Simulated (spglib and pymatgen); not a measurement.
RbRe₃Br₁₀ structure problem

The cell below is in an arbitrary setting: basis, origin, orientation and order of atoms are not standard.

```
CELL_PARAMETERS angstrom
     -7.90945     5.48564    10.56361
      0.37688    10.97128   -10.56361
     -7.53256     5.48564     0.00000
ATOMIC_POSITIONS crystal
  Br 0.90340 0.27433 0.65726
  Br 0.51800 0.95553 0.00086
  Br 0.88120 0.31213 0.28326
  Br 0.19740 0.63493 0.32146
  Br 0.51460 0.63733 0.85266
  Br 0.39090 0.02573 0.35036
  Br 0.41720 0.16293 0.89886
  Br 0.88460 0.63033 0.43146
  Br 0.50380 0.47493 0.65566
  Br 0.70750 0.34233 0.03376
  Br 0.00830 0.24193 0.93376
  Br 0.49580 0.99333 0.62686
  Br 0.89540 0.79273 0.62846
  Br 0.37540 0.26463 0.20466
  Br 0.88210 0.55663 0.11396
  Br 0.51710 0.71103 0.17016
  Br 0.02380 0.00303 0.07946
  Br 0.20180 0.63273 0.96266
  Br 0.98200 0.10473 0.38526
  Br 0.69170 0.92533 0.25036
  Rb 0.91540 0.84963 0.92626
  Rb 0.48380 0.41803 0.35786
  Re 0.88460 0.44633 0.55366
  Re 0.65600 0.39683 0.65966
  Re 0.74320 0.87083 0.62446
  Re 0.51460 0.82133 0.73046
  Re 0.73620 0.04293 0.50886
  Re 0.66300 0.22473 0.77526
```

**Question.** Determine the space group and list the independent atoms.

**Answer.** Monoclinic, point group 2/m, Pearson symbol mS56; the primitive cell holds 28 atoms. Sites, in one of the equivalent choices of origin:

Space group C2/m (No. 12); a = 15.0651 Å, b = 10.9713 Å, c = 10.5703 Å, α = 90.00°, β = 92.04°, γ = 90.00°

| atom | site | symmetry | x | y | z |
|---|---|---|---|---|---|
| Rb | 4g | 2 | 0.0000 | 0.2158 | 0.0000 |
| Re | 8j | 1 | 0.2017 | 0.3892 | 0.3725 |
| Re | 4i | m | 0.2630 | 0.5000 | 0.1934 |
| Br | 8j | 1 | 0.0502 | 0.3417 | 0.2994 |
| Br | 4i | m | 0.0772 | 0.0000 | 0.7403 |
| Br | 4i | m | 0.1589 | 0.0000 | 0.0369 |
| Br | 8j | 1 | 0.2628 | 0.2663 | 0.1885 |
| Br | 8j | 1 | 0.1614 | 0.1603 | 0.4967 |
| Br | 4i | m | 0.3595 | 0.0000 | 0.4367 |
| Br | 4i | m | 0.1308 | 0.5000 | 0.0450 |

The structure is the DFT-relaxed one (GGA, GGA+U or r2SCAN) of Materials Project entry mp-582648. Analysis: spglib and pymatgen, 0.01 Å.
